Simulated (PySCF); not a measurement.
Ligand exchange on a metal centre used in film growth or etching (Nb OH-NH2). Isolated molecules, 0 K electronic values unless said otherwise. One relaxed conformer stands for each flexible species; it need not be the lowest.

The numbers are results of TPSSh-D3(BJ)/def2-TZVP // PBE-D3(BJ)/def2-SVP in PySCF, not measurements. 

| species | charge on the central atom (Mulliken) (e) | coordination number | HOMO–LUMO gap (eV) | LUMO (eV) |
|---|---|---|---|---|
| 0 of 5 OH replaced by NH2 ([Nb(OH)5]) | 1.92 | ___ | 5.53 | ___ |
| 2 of 5 OH replaced by NH2 | 1.88 | ___ | 4.25 | -1.80 |
| 3 of 5 OH replaced by NH2 | 1.96 | 5 | 3.97 | ___ |
| 5 of 5 OH replaced by NH2 ([Nb(NH2)5]) | 1.76 | 5 | 4.36 | -1.34 |

Task: Complete the blanks.

Result: 
- 0 of 5 OH replaced by NH2 ([Nb(OH)5]), coordination number: 5
- 0 of 5 OH replaced by NH2 ([Nb(OH)5]), LUMO (eV): -2.14
- 2 of 5 OH replaced by NH2, coordination number: 5
- 3 of 5 OH replaced by NH2, LUMO (eV): -1.61
